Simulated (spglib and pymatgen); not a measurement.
```cif
data_F44Hf8Nd4
_chemical_formula_sum 'Nd4 Hf8 F44'
_space_group_name_H-M_alt 'Ibam'
_space_group_IT_number 72
_space_group_name_Hall '-I 2 2c'
_cell_length_a 7.69515
_cell_length_b 9.97033
_cell_length_c 10.88090
_cell_angle_alpha 90.000
_cell_angle_beta 90.000
_cell_angle_gamma 90.000
loop_
_atom_site_label
_atom_site_type_symbol
_atom_site_symmetry_multiplicity
_atom_site_Wyckoff_symbol
_atom_site_fract_x
_atom_site_fract_y
_atom_site_fract_z
_atom_site_occupancy
Nd1 Nd 4 a 0.00000 0.00000 0.25000 1
Hf1 Hf 8 j 0.36723 0.18063 0.00000 1
F1 F 16 k 0.23652 0.07644 0.12922 1
F2 F 4 d 0.00000 0.50000 0.00000 1
F3 F 8 j 0.13072 0.28059 0.00000 1
F4 F 16 k 0.10248 0.18554 0.36343 1
```

Question: How many optical modes are there at Γ, of which symmetry, and which show in IR and Raman spectra?

Answer: Point group mmm, 28 atoms in the primitive cell, 84 modes. Γ = 10Ag + 11B1g + 9B2g + 9B3g + 9Au + 10B1u + 13B2u + 13B3u. Acoustic: B1u + B2u + B3u. IR active: 9B1u + 12B2u + 12B3u. Raman active: 10Ag + 11B1g + 9B2g + 9B3g. Silent: 9Au. (Labels as in phonopy's character tables, standard setting.)

The structure is the DFT-relaxed one (GGA, GGA+U or r2SCAN) of Materials Project entry mp-1209873. By spglib and pymatgen, symprec 0.01 Å.
